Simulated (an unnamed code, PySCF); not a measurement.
Species: AlF, charge 0, multiplicity 1. 
Coordinates optimised at B3LYP-D3(BJ)/def2-TZVP (unnamed code):
```xyz
2

Al     0.0000     0.0000    -0.6838
F      0.0000     0.0000     0.9878
```
Charge 0, spin multiplicity 1.

Quantity: atomisation energy (electronic, to ground-state atoms), in eV. Valence correlation only, unless marked. Open shells are spin-unrestricted. Spin-orbit coupling is left out. Non-relativistic. FCI takes restricted orbitals. The coupled-cluster limit lacks core correlation, which all-electron functionals hold. CBS marks a two-point X^-3 extrapolation of the correlation energy; Hartree-Fock from the larger set (for Q and 5 zeta extrapolated as (X+1)exp(-9√X)). [CCSD(T)-MP2]/basis is that difference in the basis named.

```tsv
level	program	atomisation energy (eV)	minus last row
HF/cc-pV(T+d)Z	unnamed code	5.11	-1.98
BLYP/def2-TZVPD	unnamed code	7.02	-0.07
TPSS/def2-TZVPD	PySCF	6.86	-0.23
PBE0-D3(BJ)/def2-TZVP	unnamed code + dftd3	6.77	-0.32
PW6B95/def2-TZVPD	PySCF	6.96	-0.13
wB97M-V/def2-TZVPD	unnamed code	7.10	0.01
wB97X/def2-TZVPD	unnamed code	7.00	-0.09
FCI/STO-3G	unnamed code	6.29	-0.80
RI-MP2/CBS(aug-cc-pV(T+d)Z,aug-cc-pV(Q+d)Z)+[CCSD(T)-MP2]/aug-cc-pV(D+d)Z	unnamed code	7.09	0.00
CCSD(T)/CBS(cc-pV(Q+d)Z,cc-pV(5+d)Z)	unnamed code	7.09	0.00
```
